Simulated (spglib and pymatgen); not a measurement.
GdCu in Pm-3m

Space group Pm-3m (No. 221); a = b = c = 3.485 Å, α = β = γ = 90.00°

```csv
atom,site,symmetry,x,y,z
Gd,1b,m-3m,0.5000,0.5000,0.5000
Cu,1a,m-3m,0.0000,0.0000,0.0000
```

In a 2×2×2 supercell of the conventional cell, repeated periodically, the Gd atom at (0.5000, 0.5000, 0.5000) of the first cell is removed; no atom relaxes.

Problem. Give the symmetry of the changed crystal and its independent sites.

Solution. Cubic, point group m-3m (order 48, from 48), Pearson symbol cP15. (No energy is implied.) Sites in one of the equivalent settings:

Space group Pm-3m (No. 221); a = 6.970 Å, b = 6.970 Å, c = 6.970 Å, α = 90.00°, β = 90.00°, γ = 90.00°

```
atom  site  symmetry       x       y       z
----  ----  --------  ------  ------  ------
Gd      3d    4/mm.m  0.0000  0.0000  0.5000
Gd      3c    4/mm.m  0.0000  0.5000  0.5000
Gd      1b      m-3m  0.5000  0.5000  0.5000
Cu      8g       .3m  0.2500  0.2500  0.2500
```

The structure is the DFT-relaxed one (GGA, GGA+U or r2SCAN) of Materials Project entry mp-614455. By spglib and pymatgen, symprec 0.01 Å.
